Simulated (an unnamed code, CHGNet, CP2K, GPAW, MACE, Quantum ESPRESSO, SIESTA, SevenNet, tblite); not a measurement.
# Running twisted Ti2CO2 MXene bilayer, 38.21° (70 atoms) with tblite

Wanted: tblite inputs and outputs for twisted Ti2CO2 MXene bilayer, 38.21° (70 atoms), checked against a plane-wave reference.

Program: tblite 0.8.0. Level of theory: the method is named at each step. Results are calculated unless marked as measured.

**1. The structure**

The cell holds 70 atoms: 14 C, 28 Ti and 28 O. Cell: a = 8.017 Å, b = 8.017 Å, c = 23.800 Å, α = 90.0°, β = 90.0°, γ = 120.0°. It derives from Ti2CO2 (Ti2CO2 MXene). Ti2CO2 MXene (a = 3.03 Å) under Ti2CO2 MXene (a = 3.03 Å), bilayer, commensurate cell of 7 unit cells a layer, twist 38.21 deg; facing planes 2.92 Å apart; 12 Å of vacuum; layers as built, displaced by a Gaussian of 0.01 Å. Then every atom was moved at random, 0.03 Å r.m.s. a Cartesian component. Regions: layer 1, 35 atoms (7 C, 14 Ti and 14 O); layer 2, 35 atoms (7 C, 14 Ti and 14 O). Vacuum lies along c.

The yardstick, on the same geometry:

| Item | Value |
| --- | --- |
| method | Kohn-Sham DFT, PBE, PAW, plane waves (unnamed code); cutoff 420 eV, Γ point, fermi-dirac smearing of 0.05 eV; PAW set soft_2 |
| r.m.s. force component | 0.4749 eV/Å |
| longest force | 1.655 eV/Å |
| spacing of highest filled and lowest empty level | 0.398 eV |
| SCF cycles | 11 |
| time | 22 s on 4 threads of Arm Neoverse V1, shared host |
| CPU time | 85 s |

**2. GFN1-xTB**

Method: GFN1-xTB tight binding, diagonalisation.

The input, run.py:

```python
import numpy as np
from ase.io import read
from tblite.ase import TBLite

atoms = read("structure.xyz")
atoms.calc = TBLite(method="GFN1-xTB", electronic_temperature=580, accuracy=1.0, max_iterations=250, mixer_damping=0.1, verbosity=1)
energy = atoms.get_potential_energy()
forces = atoms.get_forces()
print(f"energy {energy:.6f} eV")
print("forces (eV/A)")
for i, (a, f) in enumerate(zip(atoms, forces)):
    print(f"{i:4d} {a.symbol:2s} {f[0]:10.5f} {f[1]:10.5f} {f[2]:10.5f}")
print("charges (e)")
print(np.array2string(atoms.get_charges(), precision=4, suppress_small=True, max_line_width=110, threshold=100000))
```

The input, structure.xyz:

```xyz
70
Lattice="8.01660 0.00000 0.00000 -4.00830 6.94258 0.00000 0.00000 0.00000 23.80000" Properties=species:S:1:pos:R:3 pbc="T T T"
C -3.99688 6.94001 8.22028
Ti 0.57030 1.65164 9.54713
Ti 1.75724 0.29242 6.92413
O 1.72934 0.36810 10.43273
O 0.56092 1.65900 5.96880
C -0.55222 2.93525 8.20386
Ti -0.00685 4.65646 9.57807
Ti 1.15078 3.31300 6.88962
O 1.15162 3.25697 10.38703
O 0.04541 4.67798 5.96785
C -1.15114 5.96263 8.19315
Ti 3.42245 0.67260 9.59854
Ti 0.54421 6.28838 6.92509
O 0.53739 6.27880 10.45463
O 3.45407 0.66892 5.96476
C 2.30225 1.92261 8.27336
Ti 2.89235 3.70713 9.53285
Ti 4.00998 2.28827 6.96745
O 4.01940 2.26168 10.40917
O 2.84393 3.67144 6.03187
C 1.69836 5.00442 8.23004
Ti 2.30858 6.58650 9.51119
Ti 3.43599 5.32524 6.89914
O 3.50361 5.33864 10.38822
O 2.27010 6.59899 6.01212
C 5.21091 0.97758 8.23908
Ti 5.70064 2.61950 9.57284
Ti 6.91159 1.28979 6.92128
O 6.88017 1.30312 10.43630
O 5.72377 2.64429 6.00165
C 4.60169 3.96255 8.22028
Ti -2.88409 5.59954 9.52071
Ti -1.68192 4.31391 6.90581
O -1.68204 4.27996 10.45796
O -2.87700 5.53615 5.97523
C 5.77051 3.88576 15.58733
Ti 4.65628 2.55431 16.84635
Ti 4.07003 4.17041 14.27810
O 4.05119 4.20623 17.78860
O 4.66807 2.58903 13.32871
C 3.43315 5.83031 15.59352
Ti 2.29808 4.54163 16.85992
Ti 1.75010 6.21569 14.29737
O 1.75824 6.22881 17.85119
O 2.33536 4.51608 13.34799
C 2.95989 2.87728 15.56710
Ti 1.75419 1.54209 16.89372
Ti 1.17832 3.25433 14.24168
O 1.23408 3.24455 17.80073
O 1.74501 1.64616 13.40107
C 5.20057 0.89261 15.54307
Ti 0.07091 6.54637 16.89729
Ti 3.51985 1.20801 14.25525
O 3.48349 1.15948 17.78288
O 0.00313 6.50686 13.31872
C 0.60950 4.87022 15.57758
[... 10 atom lines left out ...]
Ti -2.83435 5.54157 16.90062
Ti 0.65852 0.30415 14.30261
O 0.59030 0.18446 17.81882
O -2.82457 5.46881 13.36632
```

Command:

```bash
$ OMP_NUM_THREADS=1 python run.py > output.txt
```

The log of the run:

```text
------------------------------------------------------------
  cycle        total energy    energy error   density error
------------------------------------------------------------
      1     -164.4227245689  -1.6455804E+02   1.3055623E+00
      2     -179.7926141568  -1.5369890E+01   1.0146876E+00
      3     -167.2075818792   1.2585032E+01   1.2245682E+00
      4     -185.2888615444  -1.8081280E+01   6.0654443E-01
      5     -80.20888024386   1.0507998E+02   8.0480658E-01
      6     -175.7118278240  -9.5502948E+01   5.5761781E-01
      7     -7.959641104960   1.6775219E+02   9.6236568E-01
      8     -191.5700746357  -1.8361043E+02   8.1068334E-01
      9     -99.97003519110   9.1600039E+01   6.7050505E-01
     10     -193.4882189276  -9.3518184E+01   4.6790406E-01
     11     -191.1384341618   2.3497848E+00   4.0887798E-01
     12     -193.2198685612  -2.0814344E+00   3.1055410E-01
     13     -194.1628501934  -9.4298163E-01   2.6294151E-01
     14     -194.4627686964  -2.9991850E-01   2.4330934E-01
     15     -197.0940284069  -2.6312597E+00   2.3852234E-01
     16     -197.4152641900  -3.2123578E-01   2.2797897E-01
     17     -197.5260102419  -1.1074605E-01   1.9831597E-01
     18     -197.7149712227  -1.8896098E-01   1.5788312E-01
     19     -197.5673422430   1.4762898E-01   1.3731438E-01
     20     -197.9414777079  -3.7413546E-01   1.0908809E-01
     21     -197.9712226531  -2.9744945E-02   9.7423029E-02
     22     -197.9579069958   1.3315657E-02   9.1957067E-02
     23     -198.0315453114  -7.3638316E-02   7.4442931E-02
     24     -198.0688828678  -3.7337556E-02   6.5172862E-02
[...]
42     -198.1600108614  -1.4021019E-05   2.8947922E-04
     43     -198.1600149112  -4.0498651E-06   1.4730042E-04
     44     -198.1600152884  -3.7719317E-07   8.2500975E-05
     45     -198.1600157677  -4.7922376E-07   6.8936287E-05
     46     -198.1600157090   5.8698674E-08   5.3650288E-05
     47     -198.1600158039  -9.4885110E-08   3.8416903E-05
     48     -198.1600157844   1.9491580E-08   2.8120196E-05
     49     -198.1600158781  -9.3699555E-08   1.6545428E-05
------------------------------------------------------------
energy -5392.208687 eV
forces (eV/A)
   0 C     0.13369   -0.29844   -0.10666
   1 Ti   -0.27493    0.37956    0.49512
   2 Ti    0.08663    0.40252   -0.18695
   3 O     0.23230   -0.28661   -0.69781
   4 O     0.10963    0.06857    1.17468
   5 C     0.00841    0.27267    0.05137
   6 Ti   -0.20552   -0.05929    0.52653
   7 Ti   -0.12687   -0.20159   -0.40932
   8 O     0.08099    0.27213   -0.48843
   9 O    -0.12626   -0.29062    1.15065
  10 C     0.16935   -0.27687    0.19464
  11 Ti   -0.30908    0.13372    0.59616
  12 Ti    0.11933    0.08167   -0.47778
  13 O     0.09535   -0.27852   -0.97355
  14 O    -0.14299   -0.00583    1.27540
  15 C     0.14411    0.29017   -0.77139
  16 Ti   -0.45217   -0.12598   -0.11127
  17 Ti    0.23864   -0.00550   -0.39128
  18 O     0.10259    0.11330   -0.49723
  19 O    -0.04592   -0.13183    1.05999
  20 C     0.26111   -0.56420    0.28424
  21 Ti   -0.26884    0.61059    0.22295
  22 Ti    0.06585   -0.04565   -0.75637
  23 O    -0.12173   -0.43860   -0.37279
[...]
62 Ti   -0.07386   -0.32348   -0.80010
  63 O     0.03282    0.04983   -1.11921
  64 O     0.16471   -0.12513    1.34947
  65 C    -0.30877    0.04880   -0.46511
  66 Ti   -0.29596    0.21885    0.61643
  67 Ti    0.04830   -0.11945   -0.44271
  68 O     0.22210    0.00661   -1.09861
  69 O     0.17020    0.21456    0.90608
charges (e)
[-0.4071  0.6732  0.6375 -0.4539 -0.4586 -0.4136  0.6804  0.6851 -0.4582 -0.4516 -0.4235  0.6839  0.663
 -0.4523 -0.4514 -0.4018  0.639   0.6532 -0.451  -0.4587 -0.4147  0.6353  0.6776 -0.4473 -0.4538 -0.4054
  0.6694  0.6621 -0.4527 -0.4609 -0.4064  0.6423  0.6718 -0.4567 -0.4528 -0.4151  0.6575  0.6694 -0.4573
 -0.4547 -0.4125  0.6585  0.6419 -0.4494 -0.4575 -0.4142  0.6768  0.681  -0.4572 -0.4564 -0.4117  0.6848
  0.6585 -0.4554 -0.4541 -0.4339  0.6565  0.6765 -0.4538 -0.4479 -0.4167  0.6375  0.6262 -0.46   -0.4538
 -0.4117  0.6847  0.6344 -0.451  -0.4609]
```

Banners, paths, timers and routine set-up lines are dropped from the logs unmarked, and long logs keep their key lines alone; longer cuts are marked.

Compared with the plane-wave run:

| Quantity | Value |
| --- | --- |
| r.m.s. force component | 0.4696 eV/Å |
| r.m.s. difference of force components | 552.4 meV/Å |
| longest difference of force vectors | 1840 meV/Å |
| force difference over r.m.s. force | 116.3 % |
| slope of forces against the reference's | 0.3126 |
| correlation of force components | 0.3162 |

Length of the force difference by element (eV/Å):

| element | atoms | mean | most |
| --- | --- | --- | --- |
| C | 14 | 0.31 | 0.44 |
| O | 28 | 1.1 | 1.8 |
| Ti | 28 | 0.83 | 1.6 |

A closer look about Ti63, whose charge lies farthest from its element's mean: 9 atoms, nearest first, numbered in the order of the input, with positions taken from that point.

| atom | x | y | z | distance (Å) | bonds | Mulliken charge (e) | Fx | Fy | Fz (eV/Å) |
| --- | --- | --- | --- | --- | --- | --- | --- | --- | --- |
| Ti63 | 0.00 | 0.00 | 0.00 | 0.00 | 6 | 0.63 | -0.07 | -0.32 | -0.80 |
| O65 | 0.48 | -1.66 | -1.01 | 2.00 | 3 | -0.45 | 0.16 | -0.13 | 1.35 |
| O40 | -1.71 | 0.35 | -0.99 | 2.01 | 3 | -0.45 | -0.14 | -0.13 | 1.08 |
| O60 | 1.20 | 1.31 | -0.98 | 2.03 | 3 | -0.45 | -0.31 | 0.05 | 1.00 |
| C51 | -1.18 | -1.34 | 1.22 | 2.16 | 6 | -0.41 | 0.06 | -0.05 | 0.08 |
| C36 | -0.61 | 1.65 | 1.27 | 2.17 | 6 | -0.42 | 0.22 | -0.34 | -0.21 |
| C61 | 1.71 | -0.36 | 1.29 | 2.17 | 6 | -0.42 | -0.21 | -0.11 | -0.28 |
| Ti58 | 0.53 | 2.92 | -0.09 | 2.97 | 6 | 0.68 | 0.00 | 0.66 | -0.73 |
| Ti48 | 2.82 | 1.02 | -0.08 | 3.00 | 6 | 0.68 | 0.53 | 0.24 | -0.80 |

Atoms are counted from 1 here, from 0 in the log.

Forces lie 116 % from the reference's.

**3. What came out**

```yaml
force_difference_from_the_reference: tblite GFN1-xTB, 116 %
```

Tight binding differs by 116 % (tblite GFN1-xTB); it is another model, with fitted parameters of its own, and the xTB methods hold dispersion. Periodic xTB results under one method name differ between programs and library versions. The reference's PBE has no dispersion term, which matters for the binding between molecules or layers. The runs have no spin polarisation, so moments on Ti can't form, and no Hubbard term. The electronic-structure runs sample only Γ, in a cell whose shortest periodic width is 7 Å.

[Also dropped from logs without a mark: logging warnings of Python, and SIESTA's first energy breakdown and zero terms.]

[Logs are printed without paths, hosts, clocks, repeated set-up lines and the standing remarks that a program may print on its own settings, such as how far it seeks lower states.]

[Hosts, paths, dates, database ids (printed as entryN), source tags and the programs' standing remarks are cut or masked in the printed files.]

[This study's Quantum ESPRESSO runs used version 7.5.]
